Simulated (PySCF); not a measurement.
Gas-phase reaction: GeS + 5 F → GeF3 + SF2

Energies from PySCF (xtb for GFN2), thermal terms from the rigid-rotor harmonic-oscillator model, ideal gas at 1 bar. † marks an energy on the PBE0/def2-TZVP geometry and frequencies; other levels use their own. MP2 freezes the core. 6-31G* has spherical d functions here. Open shells (unrestricted): F (multiplicity 2, electronic degeneracy 6), GeF3 (multiplicity 2); the rest are closed-shell singlets. GFN2 has no spin-polarisation term. Spin-orbit splitting is ignored; it lowers the true energy and changes the entropy of F. B3LYP is the form with VWN-RPA correlation. Ge: all electrons, no relativistic terms. GeF3: computed as isolated molecules; such fragments, hydroxides, amides, oligomers or adducts are transient or little studied in the gas. MP2 isn't extrapolated to the basis-set limit; its ΔH°(298 K) is -1459.5 kJ in def2-SVP and -1619.0 kJ in def2-TZVPP. The harmonic model lacks anharmonicity and excited electronic states, which grow with temperature; levels with a mode under 35 cm⁻¹ are left out.

```
level              ΔE electronic, kJ  ΔH°(298 K), kJ  ΔS°(298 K), J/K  ΔG°(800 K), kJ
-----------------  -----------------  --------------  ---------------  --------------
B3LYP/6-31G*                   -1494           -1483             -478           -1095
GFN2-xTB                       -1547           -1542             -449           -1181
MP2/def2-SVP†                  -1471           -1459             -480           -1070
PBE0/def2-QZVP†                -1542           -1530             -480           -1141
r2SCAN/def2-TZVP†              -1578           -1567             -480           -1177
LDA/def2-TZVP†                 -2003           -1991             -480           -1602
```
ΔH° is lowest at LDA/def2-TZVP† and highest at MP2/def2-SVP†. No reference value is set beside these.
